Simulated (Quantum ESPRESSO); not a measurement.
```xyz
9
Lattice="7.9606 0.0000 0.0000 -3.9803 6.8941 0.0000 0.0000 0.0000 7.3302" Properties=species:S:1:pos:R:3 pbc="T T T"
Sr     0.0000     0.0000     0.0000
Ca     0.0000     4.5961     3.6651
Ca     3.9803     2.2980     3.6651
I     -2.6008     4.5047     5.4498
I     -1.3795     2.3894     1.8804
I      1.3795     2.3894     5.4498
I      2.6008     4.5047     1.8804
I      5.2016     0.0000     5.4498
I      2.7591     0.0000     1.8804
```
The cell comes from the Materials Project (a computed structure). It is SrCa2I6 in P-31m; whether this form has been observed was not checked. Stability against distortions was not tested.

A lattice sum over point charges, one formal value an element (Sr +2, Ca +2, I -1), with no Sternheimer factor, costs far less than a self-consistent run. Taken along the main axis of each site's self-consistent tensor, it gives:

| site | V along that axis, point charges (a.u.) |
|---|---|
| Sr (atom 1) | 0.003 |
| I (atoms 4, 5, 6, 7, 8, 9) | -0.020 |

How do the values of the PAW reconstruction of the field gradient on a scalar-relativistic PBE ground state (a modified build of Quantum ESPRESSO, JTH datasets) compare?


```csv
site,"Vzz, PAW (a.u.)",PAW over point charges
Sr,-0.029,-8.4
I,-1.894,93
```
Along that axis the sign differs on Sr.  Cores are frozen. Sr, I had no test against all-electron runs. Spin–orbit coupling is left out, a limit on I.
